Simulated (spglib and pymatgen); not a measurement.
Simulated powder pattern, Co Kα, λ = 1.79026 Å (kinematic, ideal powder, no thermal factors, no anomalous dispersion; the 14 strongest lines at most, above 1 %, up to 2θ = 90°):

```
2θ (°)  I/Imax (%)
------  ----------
26.85           14
36.47           79
36.57           22
36.89           29
37.37           32
38.66          100
38.97           24
39.11           20
40.77           14
41.39           30
61.27           14
63.44           15
63.66           16
70.37           17
```

Q: To which candidate does the pattern belong?
A. La3Nd, I4/mmm (No. 139), a = b = 5.2971 Å, c = 10.4981 Å, α = β = γ = 90.00°
B. PmNd3, I4/mmm (No. 139), a = b = 5.2175 Å, c = 10.3635 Å, α = β = γ = 90.00°
C. Ti3Ga, I4/mmm (No. 139), a = b = 3.9040 Å, c = 8.5273 Å, α = β = γ = 90.00°
D. Nd3Ga2, I4/mcm (No. 140), a = b = 12.0022 Å, c = 15.4197 Å, α = β = γ = 90.00°

A: D, Nd3Ga2, I4/mcm (No. 140), a = b = 12.0022 Å, c = 15.4197 Å, α = β = γ = 90.00°

Other candidates: La3Nd, DFT-relaxed, Materials Project mp-1185150; PmNd3, DFT-relaxed, Materials Project mp-1186244; Ti3Ga, DFT-relaxed, Materials Project mp-972069.

The structure is the DFT-relaxed one (GGA, GGA+U or r2SCAN) of Materials Project entry mp-1203103. Analysis: spglib and pymatgen, 0.01 Å.
